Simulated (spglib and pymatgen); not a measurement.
```cif
data_Cr4Mg2S8
_chemical_formula_sum 'Mg2 Cr4 S8'
_space_group_name_H-M_alt 'P 1'
_space_group_IT_number 1
_cell_length_a 7.19685
_cell_length_b 7.19685
_cell_length_c 7.19685
_cell_angle_alpha 60.000
_cell_angle_beta 60.000
_cell_angle_gamma 60.000
loop_
_space_group_symop_operation_xyz
  'x, y, z'
loop_
_atom_site_label
_atom_site_type_symbol
_atom_site_fract_x
_atom_site_fract_y
_atom_site_fract_z
_atom_site_occupancy
Mg1 Mg 0.25000 0.25000 0.25000 1
Mg2 Mg 0.00000 0.00000 0.00000 1
Cr1 Cr 0.62500 0.12500 0.62500 1
Cr2 Cr 0.62500 0.62500 0.62500 1
Cr3 Cr 0.12500 0.62500 0.62500 1
Cr4 Cr 0.62500 0.62500 0.12500 1
S1 S 0.38762 0.83714 0.38762 1
S2 S 0.86238 0.86238 0.86238 1
S3 S 0.83714 0.38762 0.38762 1
S4 S 0.86238 0.86238 0.41286 1
S5 S 0.38762 0.38762 0.83714 1
S6 S 0.41286 0.86238 0.86238 1
S7 S 0.38762 0.38762 0.38762 1
S8 S 0.86238 0.41286 0.86238 1
```

### Question
What is the symmetry of this crystal? Give space group, standard cell and sites.

### Answer
Cubic, point group m-3m, Pearson symbol cF56, spinel structure; the primitive cell holds 14 atoms. Sites, in one of the equivalent choices of origin:

Space group Fd-3m, origin choice 1 (No. 227); a = b = c = 10.178 Å, α = β = γ = 90.00°

```json
[
 {"atom": "Mg", "site": "8b", "symmetry": "-43m", "x": "0.5000", "y": "0.5000", "z": "0.5000"},
 {"atom": "Cr", "site": "16c", "symmetry": ".-3m", "x": "0.1250", "y": "0.1250", "z": "0.1250"},
 {"atom": "S", "site": "32e", "symmetry": ".3m", "x": "0.3624", "y": "0.3624", "z": "0.3624"}
]
```

Coordinates from mp-1400392 of the Materials Project (computed, not measured). (spglib and pymatgen; tolerance 0.01 Å.)
